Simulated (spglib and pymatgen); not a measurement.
**LiCaVF6 in P-31c**

Space group P-31c (No. 163); a = b = 5.2090 Å, c = 9.8965 Å, α = β = 90.00°, γ = 120.00°

| atom | site | symmetry | x | y | z |
|---|---|---|---|---|---|
| Li | 2d | 3.2 | 0.6667 | 0.3333 | 0.2500 |
| Ca | 2b | -3.. | 0.0000 | 0.0000 | 0.0000 |
| V | 2c | 3.2 | 0.3333 | 0.6667 | 0.2500 |
| F | 12i | 1 | 0.0137 | 0.3605 | 0.3620 |

Q: Do the factor-group analysis of the Γ-point phonons.

A: Point group -3m, 18 atoms in the primitive cell, 54 modes. Γ = 3A1g + 5A2g + 8Eg + 4A1u + 6A2u + 10Eu. Acoustic: A2u + Eu. IR active: 5A2u + 9Eu. Raman active: 3A1g + 8Eg. Silent: 5A2g + 4A1u. (Labels as in phonopy's character tables, standard setting.)

Q: State what symmetry allows for the dielectric, piezoelectric and elastic tensors.

A: 
* **Point group**: -3m
* **Centre of inversion**: yes
* **Chiral (Sohncke) group**: no
* **Spontaneous polarisation**: forbidden
* **Dielectric tensor**: 2 independent; non-zero ε11, ε22, ε33
* **Piezoelectric tensor**: all zero
* **Elastic tensor**: 6 independent; non-zero C11, C12, C13, C15, C22, C23, C25, C33, C44, C46, C55, C66

(Cartesian frame: a along x, b in the xy plane; Voigt indices.)

Structure: Materials Project mp-1211094, relaxed with DFT. (spglib and pymatgen; tolerance 0.01 Å.)
